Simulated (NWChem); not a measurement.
Species: C2H5FSi; SMILES C=C(F)[SiH3]

Computed with NWChem. Pople sets run with spherical d functions. Medium grid unless said otherwise, to which SCAN and Minnesota functionals are sensitive. Coordinates come from a PBE-D3(BJ)/def2-SVP optimisation. Hybrids' shares of exact exchange are those that their runs print; pure functionals count as 0. The functionals differ in more than this share.

```
row                  share of exact exchange  highest occupied level (eV)
-------------------  -----------------------  ---------------------------
PBE/6-31G*                              0.00                        -6.15
N12/6-31G*                              0.00                        -6.00
B3LYP/6-31G*                            0.20                        -7.15
r2SCAN0/6-31G*                          0.25                        -7.65
PW6B95/6-31G*                           0.28                        -7.53
MPW1K/6-31G*                            0.43                        -8.39
MN15/6-31G*                             0.44                        -8.15
M06-2X/6-31G*                           0.54                        -8.70
Hartree-Fock/6-31G*                     1.00                     withheld
```

Fit a straight line of the last column on the one before it, predict the withheld value, and compare with the run.


1. Means of the 8 shown rows: x = 0.268, y = -7.465. Slope Σ(x − x̄)(y − ȳ)/Σ(x − x̄)² = -1.367/0.2786 = -4.909; intercept -6.152.
2. The shown rows scatter about the line by 0.137 (root mean square); the largest residual is -0.27, at r2SCAN0/6-31G*.
3. At x = 1.00 (Hartree-Fock/6-31G*; beyond the shown range) the line gives -11.06.
4. The run gives -10.19, +0.87 from the line, 6.4 times the scatter.
